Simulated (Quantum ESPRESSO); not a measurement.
## Electric field gradients in K2NaYCl6

```yaml
crystal:
  lattice:
    - [0.00000, 5.36614, 5.36614]
    - [5.36614, 0.00000, 5.36614]
    - [5.36614, 5.36614, 0.00000]
  atoms:
    - { symbol: K, position: [0.75000, 0.75000, 0.75000] }
    - { symbol: K, position: [0.25000, 0.25000, 0.25000] }
    - { symbol: Na, position: [0.50000, 0.50000, 0.50000] }
    - { symbol: Y, position: [0.00000, 0.00000, 0.00000] }
    - { symbol: Cl, position: [0.75487, 0.24513, 0.24513] }
    - { symbol: Cl, position: [0.24513, 0.75487, 0.75487] }
    - { symbol: Cl, position: [0.24513, 0.75487, 0.24513] }
    - { symbol: Cl, position: [0.75487, 0.24513, 0.75487] }
    - { symbol: Cl, position: [0.24513, 0.24513, 0.75487] }
    - { symbol: Cl, position: [0.75487, 0.75487, 0.24513] }
```
The geometry is a computed Materials Project entry, not a measured one. It is K2NaYCl6 in Fm-3m; whether this form has been observed was not checked. Stability against distortions was not tested. The run has no spin polarisation.

Principal values are ordered |Vxx| ≤ |Vyy| ≤ |Vzz|, η = (Vxx − Vyy)/Vzz, and C_Q = eQVzz/h is given by its size. Cores are frozen. Against all-electron runs on small test molecules, this scheme's |Vzz| missed by −3 to −9 % on Cl. The structure is static (0 K, no zero-point motion).

Quadrupole moments taken as inputs (sizes, barn, from the tables of PySCF and pymatgen): ³⁹K 0.0585, ²³Na 0.104, ³⁵Cl 0.0817.

Question: What do the calculations give at each independent site (field gradients by a PBE PAW density (pw.x of a modified build of Quantum ESPRESSO, JTH datasets) with the all-electron reconstruction of Petrilli and co-workers, 30 Ha, k-mesh 4×4×4 through Γ)?…

Answer: 
```
site                          site symmetry  Vzz (10²¹ V/m²)   η_Q  ∣C_Q∣ (MHz)
----------------------------  -------------  ---------------  ----  -----------
K (atoms 1, 2)                         -43m                0     –      0 (³⁹K)
Na (atom 3)                            m-3m                0     –     0 (²³Na)
Y (atom 4)                             m-3m                0     –            –
Cl (atoms 5, 6, 7, 8, 9, 10)            4mm             3.34  0.00  6.60 (³⁵Cl)
```
